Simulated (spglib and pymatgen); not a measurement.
Space group P6₃/mmc (No. 194); a = 5.3262 Å, b = 5.3262 Å, c = 4.2989 Å, α = 90.00°, β = 90.00°, γ = 120.00°

| atom | site | symmetry | x | y | z |
|---|---|---|---|---|---|
| Ni | 2d | -6m2 | 0.6667 | 0.3333 | 0.2500 |
| Tc | 6h | mm2 | 0.1659 | 0.3318 | 0.2500 |

**Question.** Expand the sites to the full conventional cell.

**Answer.** 8 atoms, in fractional coordinates:

| atom | x | y | z |
|---|---|---|---|
| Ni | 0.3333 | 0.6667 | 0.7500 |
| Ni | 0.6667 | 0.3333 | 0.2500 |
| Tc | 0.1659 | 0.3318 | 0.2500 |
| Tc | 0.1659 | 0.8341 | 0.2500 |
| Tc | 0.3318 | 0.1659 | 0.7500 |
| Tc | 0.6682 | 0.8341 | 0.2500 |
| Tc | 0.8341 | 0.1659 | 0.7500 |
| Tc | 0.8341 | 0.6682 | 0.7500 |

Structure: Materials Project mp-867357, relaxed with DFT. Worked out with spglib and pymatgen to 0.01 Å.
